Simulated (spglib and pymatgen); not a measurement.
Space group P6₃mc (No. 186); a = b = 4.389 Å, c = 6.006 Å, α = β = 90.00°, γ = 120.00°

```
atom  site  symmetry       x       y       z
----  ----  --------  ------  ------  ------
Ti      2a       3m.  0.0000  0.0000  0.4986
Cu      2b       3m.  0.6667  0.3333  0.2798
Sn      2b       3m.  0.3333  0.6667  0.2435
```

The cell is strained by -3 % along [010]; perpendicular directions and fractional coordinates are kept.

Give the symmetry of the changed crystal and its independent sites.

Orthorhombic, point group mm2 (order 4, from 12), Pearson symbol oS12. (No energy is implied.) Sites in one of the equivalent settings:

Space group Cmc2₁ (No. 36); a = 4.257 Å, b = 7.602 Å, c = 6.006 Å, α = β = γ = 90.00°

```tsv
atom	site	symmetry	x	y	z
Ti	4a	m..	0.0000	0.0000	0.0014
Cu	4a	m..	0.0000	0.3333	0.2202
Sn	4a	m..	0.0000	0.6667	0.2564
```

Structure: Materials Project mp-19983, relaxed with DFT. (spglib and pymatgen; tolerance 0.01 Å.)
